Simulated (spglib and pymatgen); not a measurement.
Space group P6/mmm (No. 191); a = 5.0191 Å, b = 5.0191 Å, c = 6.8238 Å, α = 90.00°, β = 90.00°, γ = 120.00°

| atom | site | symmetry | x | y | z |
|---|---|---|---|---|---|
| Y | 1b | 6/mmm | 0.0000 | 0.0000 | 0.5000 |
| Y | 1a | 6/mmm | 0.0000 | 0.0000 | 0.0000 |
| Co | 2c | -6m2 | 0.3333 | 0.6667 | 0.0000 |
| Co | 6i | 2mm | 0.5000 | 0.5000 | 0.2883 |
| B | 2d | -6m2 | 0.3333 | 0.6667 | 0.5000 |

The cell is strained by +3 % along [110]; perpendicular directions and fractional coordinates are kept.

What space group results, and how do the sites split?

Orthorhombic, point group mmm (order 8, from 24), Pearson symbol oS24. Sites in one of the equivalent settings:

Space group Cmmm (No. 65); a = 5.1696 Å, b = 8.6932 Å, c = 6.8238 Å, α = 90.00°, β = 90.00°, γ = 90.00°

| atom | site | symmetry | x | y | z |
|---|---|---|---|---|---|
| Y | 2d | mmm | 0.5000 | 0.5000 | 0.5000 |
| Y | 2a | mmm | 0.0000 | 0.0000 | 0.0000 |
| Co | 4i | m2m | 0.0000 | 0.3333 | 0.0000 |
| Co | 8m | ..2 | 0.2500 | 0.2500 | 0.2883 |
| Co | 4l | mm2 | 0.0000 | 0.5000 | 0.2883 |
| B | 4j | m2m | 0.5000 | 0.1667 | 0.5000 |

The structure is the DFT-relaxed one (GGA, GGA+U or r2SCAN) of Materials Project entry mp-10463. Analysis: spglib and pymatgen, 0.01 Å.
